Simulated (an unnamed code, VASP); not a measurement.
**Ta2CCl2 (Ta2CCl2 MXene bilayer, AA): VASP beside the unnamed code**

One calculation is typed for both programs; each brings its own data sets. How far apart do they land? Of the first pair: The structure shown is the start of the unnamed-code relaxation below; VASP solves that cell, so the two are compared at the walk's first step.

Main program and level: unnamed code; plane waves, with VASP 6.6.1 beside it; PBE with D3(BJ).

**1. Set-up**

The cell holds 10 atoms: 4 Cl, 4 Ta and 2 C. Its edges and angles: a = 3.226 Å, b = 3.226 Å, c = 54.117 Å, α = 90.0°, β = 90.0°, γ = 120.0°. Vacuum lies along c. The height across the vacuum is the one that the program set for its solve, not the one typed.

Coordinates:

```cif
data_structure
_symmetry_space_group_name_H-M 'P 1'
_symmetry_Int_Tables_number 1
_cell_length_a 3.2261
_cell_length_b 3.2261
_cell_length_c 54.1165
_cell_angle_alpha 90.000
_cell_angle_beta 90.000
_cell_angle_gamma 120.000
_cell_volume 487.76
loop_
_atom_site_label
_atom_site_type_symbol
_atom_site_fract_x
_atom_site_fract_y
_atom_site_fract_z
_atom_site_occupancy
Cl1 Cl 0.33333 0.66667 0.12935 1
Cl2 Cl 0.66667 0.33333 0.24076 1
Cl3 Cl 0.33333 0.66667 0.29804 1
Cl4 Cl 0.66667 0.33333 0.40945 1
Ta5 Ta 0.66667 0.33333 0.16153 1
Ta6 Ta 0.33333 0.66667 0.20858 1
Ta7 Ta 0.66667 0.33333 0.33023 1
Ta8 Ta 0.33333 0.66667 0.37727 1
C9 C 0.00000 0.00000 0.18506 1
C10 C 0.00000 0.00000 0.35375 1
```

**2. The unnamed code: relaxation, PBE with D3(BJ)**

The unnamed code runs on its default PAW (the set named soft_2) files.

The two programs are compared at the cell with which this relaxation starts, whose forces are those of its first step.

input.yaml reads:

```yaml
crystal:
  lattice:
    - [3.22608, 0.0, 0.0]
    - [-1.61304, 2.7938672346, 0.0]
    - [0.0, 0.0, 29.1582525155]
  atoms:
    - { symbol: Cl, position: [0.3333333333, 0.6666666667, 0.2400692564] }
    - { symbol: Ta, position: [0.6666666667, 0.3333333333, 0.2997997876] }
    - { symbol: C, position: [0.0, 0.0, 0.343455532] }
    - { symbol: Ta, position: [0.3333333333, 0.6666666667, 0.3871112763] }
    - { symbol: Cl, position: [0.6666666667, 0.3333333333, 0.4468418075] }
    - { symbol: Cl, position: [0.3333333333, 0.6666666667, 0.5531581925] }
    - { symbol: Ta, position: [0.6666666667, 0.3333333333, 0.6128887237] }
    - { symbol: C, position: [0.0, 0.0, 0.656544468] }
    - { symbol: Ta, position: [0.3333333333, 0.6666666667, 0.7002002124] }
    - { symbol: Cl, position: [0.6666666667, 0.3333333333, 0.7599307436] }
  periodic: [true, true, false]
kpoints:
  mp_grid: { grid: [12, 12, 1] }
hamiltonian:
  xc: pbe
  dispersion: d3bj
scf:
  occupations: { method: fermi_dirac, width: 0.05 }
relax:
  f_tol: 0.01
  max_steps: 90
  cell: {}
```

Run with:

```console
$ dft run input.yaml --threads 4 --pin off --max-ram 8192MiB --backend cpu --events-out ev --progress --plain --runs-dir out
```

Numbers of over 12 decimals in the logs are rounded to 6 here.

The program printed:

```text
Warning: crystal.periodic: the lattice vector that does not repeat stood 0.000° off the slab's normal, 29.158 Å along it as the deck builds it. The run solves the slab on a vector along the normal, 54.117 Å long, with every atom where it was (on the deck's vector they left 14.00 Å outside them, and the widest stretch free of ions among them is 3.10 Å). A fractional position that the run reports is one of the run's ce [...]
crystal.periodic: the lattice vector that does not repeat stood 0.000° off the slab's normal, 29.158 Å along it as the deck builds it. The run solves the slab on a vector along the normal, 54.117 Å long, with every atom where it was (on the deck's vector they left 14.00 Å outside them, and the widest stretch free of ions among them is 3.10 Å). A fractional position that the run reports is one of the run's cell, which [...]
Engine: dft, aarch64-unknown-linux-gnu
Pseudopotentials: kind: paw
Pseudopotential: Cl, paw, valence charge 7, recommended cutoff 420 eV (normal), Cl.paw
Pseudopotential: Ta, paw, valence charge 13, recommended cutoff 420 eV (normal), Ta.paw
Pseudopotential: C, paw, valence charge 4, recommended cutoff 420 eV (normal), C.paw
Functional definition: PBE
  parameter kappa = 0.804
  parameter beta = 0.066725
  exchange = pbe_x(kappa = kappa, mu = beta*pi^2/3)
  correlation = pbe_c(beta = beta)
Crystal: 10 atoms, lattice volume = 487.765 Å³
Basis set: ecut = 420 eV, 9709 PW (Γ), exchange–correlation on 48×48×750 points (8 copies of the dense FFT grid, shifted against one another)
Bands: 54, of which v1, the nominal top of the filled ones, is band 44 counted from 1 (43 counted from 0)
Symmetry: 12 space group operations
Space group: P-3m1 (ITA 164), of the structure as read, at distance tolerance 7.9e-5 Å
k-points: 19 of 144
Non-local potential: Cl, projectors of the file, l = 0: 2, l = 1: 2, l = 2: 2
Non-local potential: Ta, projectors of the file, l = 0: 3, l = 1: 2, l = 2: 2, l = 3: 1
[...]
Initial wavefunctions: pseudopotential atomic-orbital guess (no wavefunctions were taken with the density)
iter 1 solved again at ethr=1.47e-7 eV; its pass at ethr=3.10e-3 eV (dr2=1.30e-4 eV) is discarded
SCF iter   1: F=—  HF=-44561.287690 eV  |F-HF|=—  |Δ(HF+E_count)|=         —  Δρ=1.20e-4  dr2=4.27e-6  ethr=1.47e-7  ⟨swp⟩=7.3  Hψ=12365  notcnv=0
SCF iter   2: F=—  HF=-44561.289963 eV  |F-HF|=—  |Δ(HF+E_count)|=   2.27e-3  Δρ=1.78e-5  dr2=2.12e-6  ethr=4.85e-9  ⟨swp⟩=4.0  Hψ=2642  notcnv=0
SCF iter   3: F=—  HF=-44561.289946 eV  |F-HF|=—  |Δ(HF+E_count)|=   1.68e-5  Δρ=9.69e-6  dr2=6.59e-7  ethr=2.41e-9  ⟨swp⟩=2.9  Hψ=1683  notcnv=0
SCF iter   4: F=—  HF=-44561.289959 eV  |F-HF|=—  |Δ(HF+E_count)|=   1.31e-5  Δρ=3.17e-6  dr2=6.50e-8  ethr=7.48e-10  ⟨swp⟩=2.8  Hψ=1841  notcnv=0
SCF iter   5: F=—  HF=-44561.289962 eV  |F-HF|=—  |Δ(HF+E_count)|=   2.93e-6  Δρ=7.75e-7  dr2=4.21e-9  ethr=7.39e-11  ⟨swp⟩=3.2  Hψ=2068  notcnv=0
SCF iter   6: F=—  HF=-44561.289962 eV  |F-HF|=—  |Δ(HF+E_count)|=   3.70e-7  Δρ=1.44e-7  dr2=1.23e-10  ethr=4.79e-12  ⟨swp⟩=3.9  Hψ=2536  notcnv=0
SCF iter   7: F=-44561.289962 eV  HF=-44561.289962 eV  |F-HF|=5.09e-11  |Δ(HF+E_count)|=   1.62e-8  Δρ=5.08e-8  dr2=6.65e-12  ethr=1.00e-12  ⟨swp⟩=11.6  Hψ=7854  notcnv=0
SCF 8 converged in 7 iterations: F = -44561.289962 eV  dr2 = 6.65e-12
relax step   8: F+E_penalty+E_count = -44561.28996243 eV  Δ(F+E_penalty+E_count) = -4.422e-3 eV  max|allowed force component| = 4.856e-3 eV/Å  Δτ_max = 0.0000 Å  P = +0.070 N/m  Ω = 505.602 Å³  fix = [c, alpha, beta]  reactions: c +0.000 N/m  stress off target by 7.01e-2 N/m on what of the cell is left free  SCF on the basis re-selected at this cell (its energy is not comparable with the rows above)  (7 SCF iters)
[...]
relax step   9: F+E_penalty+E_count = -44561.28993753 eV  Δ(F+E_penalty+E_count) = +2.489e-5 eV  max|allowed force component| = 3.047e-4 eV/Å  Δτ_max = 0.0012 Å  P = -0.000 N/m  Ω = 505.788 Å³  energy of the carried Pulay correction = -3.613e-5 eV  fix = [c, alpha, beta]  reactions: c -0.000 N/m  (6 SCF iters, dr2 threshold 1.94e-9 eV, accepted)
[...]
relax step  10: F+E_penalty+E_count = -44561.28999116 eV  Δ(F+E_penalty+E_count) = -5.363e-5 eV  max|allowed force component| = 3.133e-4 eV/Å  Δτ_max = 0.0000 Å  P = +0.000 N/m  Ω = 505.788 Å³  fix = [c, alpha, beta]  reactions: c +0.000 N/m  stress off target by 8.44e-6 N/m on what of the cell is left free  SCF on the basis re-selected at this cell (its energy is not comparable with the rows above)  (5 SCF iters)
basis re-selected at this cell: Δ(F+E_penalty+E_count) = -5.363e-5 eV, ΔP = +0.000 N/m vs the last step (what re-selecting the basis moved, of the pressure what is left beyond the Pulay correction that the steps carried, after the strain that the cell walked since its last selection, with what the two solves' SCF thresholds leave and, on support functions, any second-order correction that the steps lacked; it is no m [...]
SCF converged after 5 iterations
Free energy (F): -44561.289991 eV
Harris-Foulkes:  -44561.289991 eV  (|F-HF|=2.98e-10)
Internal energy: -44561.272358 eV  (E = F + TS)
E sigma→0 (E₀):  -44561.281175 eV
Entropy (-TS):   -0.017633 eV (-1.763 meV/atom)
Fermi energy:    -3.610115 eV
--- Per-component energies (eV) ---
  E_band       = -2150.092384
  E_kinetic    = 2300.077252
  E_local      = -607682.966507  (includes V_loc(G=0)·N_el)
  E_nonlocal   = 227.412440
  E_hartree    = 302445.658851
  E_xc         = -1403.865904
  E_vxc        = -1430.946720  (∫ρ·V_xc dr)
  E_paw        = -36423.459763  (= ΣΔE_a)
  E_vpaw       = -454.988106  (= ΣTr[D̂ρ^β])
  E_aug_tail   = 0.000937  (compensation charges beyond the density's cutoff)
  E_ewald      = 295979.261432
  E_disp       = -3.391096  (pairwise vdW)
  E_smearing   = -0.017633  (= −TS)
  E_closure    = 0.000000  (closes the sum)
  Σ components = -44561.289991   (vs F -44561.289991, Δ=0.00e0)
--- Forces (eV/Å), atoms counted from 1 ---
  atom   1  Cl     0.00000000     0.00000000     0.00031333
  atom   2  Ta    -0.00000000    -0.00000000     0.00011770
  atom   3  C      0.00000000     0.00000000    -0.00023570
  atom   4  Ta    -0.00000000     0.00000000     0.00019690
  atom   5  Cl    -0.00000000     0.00000000    -0.00001728
  atom   6  Cl     0.00000000     0.00000000     0.00001728
  atom   7  Ta    -0.00000000    -0.00000000    -0.00019690
  atom   8  C      0.00000000    -0.00000000     0.00023570
  atom   9  Ta    -0.00000000     0.00000000    -0.00011770
  atom  10  Cl    -0.00000000    -0.00000000    -0.00031333
  max |Σ_I F_I| component: 9.02e-17 eV/Å
--- 2D stress c σ (N/m, compression-positive) ---
        0.000008       0.000000      -0.000000
        0.000000       0.000008       0.000000
       -0.000000       0.000000       0.000000
  P = ½ c Tr σ = 0.0000 N/m
--- Relaxed structure (8 steps of the walk, 8 accepted, 2 SCFs on fresh bases) ---
  F+E_penalty+E_count = -44561.28999116 eV   max|allowed force component| = 3.133e-4 eV/Å   (the final SCF, on the basis selected at the relaxed cell)
  cell:  # Å, volume = 505.7879 Å³
    - [3.285141, 0.0, 0]
    - [-1.642571, 2.845016, 0]
    - [0, 0, 54.116505]
  atoms:
    - { symbol: Cl, position: [0.333333, 0.666667, 0.135068] }
    - { symbol: Ta, position: [0.666667, 0.333333, 0.168574] }
    - { symbol: C, position: [7.164482948565363e-18, 0, 0.188387] }
    - { symbol: Ta, position: [0.333333, 0.666667, 0.208241] }
    - { symbol: Cl, position: [0.666667, 0.333333, 0.241596] }
    - { symbol: Cl, position: [0.333333, 0.666667, 0.297209] }
    - { symbol: Ta, position: [0.666667, 0.333333, 0.330564] }
    - { symbol: C, position: [-7.164482948565751e-18, 0, 0.350418] }
    - { symbol: Ta, position: [0.333333, 0.666667, 0.370231] }
    - { symbol: Cl, position: [0.666667, 0.333333, 0.403737] }
```

It took 80 s on 4 threads of Arm Neoverse V1, shared host; peak memory 1.3 GiB.

In the SCF lines HF is the Harris–Foulkes energy and dr2 the Hartree energy of the density residual, in eV; the loop may stop once dr2 is under the threshold and the program's other checks hold. Hψ counts applications of the Hamiltonian.

[end of part 1 of 2]

[Lines on the potential files, build, host, timing and source positions are cut from VASP's logs without a mark.]

[Logs are printed without paths, hosts, clocks, repeated set-up lines and the standing remarks that a program may print on its own settings, such as how far it seeks lower states.]

[Hosts, paths, dates, database ids (printed as entryN), source tags and the programs' standing remarks are cut or masked in the printed files.]

[VASP runs that did not converge can be left out without a line of their own.]
